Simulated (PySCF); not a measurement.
Gas-phase reaction: 2 CH2F2 ⇌ CH3CF3 + HF

Computed with PySCF (xtb for GFN2) and rigid-rotor harmonic-oscillator thermochemistry at 1 bar. † marks an energy on the PBE0/def2-TZVP geometry and frequencies; other levels use their own. CCSD(T) freezes the core. 6-31G* has spherical d functions here. All species are closed-shell singlets. B3LYP is the form with VWN-RPA correlation. CCSD(T) isn't extrapolated to the basis-set limit.

```
level                ΔH°(298 K), kJ
-------------------  --------------
B3LYP/def2-TZVP†                  ?
CCSD(T)/def2-SVP†                 ?
CCSD(T)/def2-TZVPP†            -120
GFN2-xTB                        -34
HF/6-31G*                       -91
PBE/def2-SVP                      ?
PBE0/def2-SVP†                    ?
ωB97M-V/def2-TZVP†             -115
```

Task: Some entries are withheld; supply them.

Result: 
- B3LYP/def2-TZVP†, ΔH°(298 K), kJ: -96
- CCSD(T)/def2-SVP†, ΔH°(298 K), kJ: -121
- PBE/def2-SVP, ΔH°(298 K), kJ: -105
- PBE0/def2-SVP†, ΔH°(298 K), kJ: -115
